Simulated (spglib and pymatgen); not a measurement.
**TaPbF7: one structure**

Here is the system:

```xyz
18
Lattice="4.8880 0.0000 0.0000 0.0000 7.3057 0.0000 -0.4613 0.0000 6.7624" Properties=species:S:1:pos:R:3 pbc="T T T"
Ta     1.9046     1.8264     5.3009
Ta     2.5221     5.4793     1.4615
Pb     4.4787     5.4793     4.6260
Pb    -0.0520     1.8264     2.1365
F      1.3476     5.4793     6.3813
F      3.0790     1.8264     0.3811
F      1.4801     3.8711     1.4135
F      2.9466     3.4346     5.3489
F      2.9466     0.2182     5.3489
F      1.4801     7.0875     1.4135
F      0.6701     3.0969     4.3318
F      3.7565     4.2088     2.4306
F      3.7565     6.7498     2.4306
F      0.6701     0.5560     4.3318
F      2.6641     1.8264     3.4542
F      1.7626     5.4793     3.3082
F      4.0958     5.4793     0.3464
F      0.3309     1.8264     6.4160
```

Determine the space group and list the independent atoms.

Monoclinic, point group 2/m, Pearson symbol mP18; the primitive cell holds 18 atoms. Sites, in one of the equivalent choices of origin:

Space group P2₁/m (No. 11); a = 4.888 Å, b = 7.306 Å, c = 6.778 Å, α = γ = 90.00°, β = 93.90°

```tsv
atom	site	symmetry	x	y	z
Ta	2e	m	0.4636	0.2500	0.7839
Pb	2e	m	0.0192	0.2500	0.3159
F	2e	m	0.6352	0.2500	0.0564
F	4f	1	0.3225	0.5299	0.2090
F	4f	1	0.1976	0.0761	0.6406
F	2e	m	0.5932	0.2500	0.5108
F	2e	m	0.1572	0.2500	0.9488
```

Structure: Materials Project mp-557163, relaxed with DFT. Analysis: spglib and pymatgen, 0.01 Å.
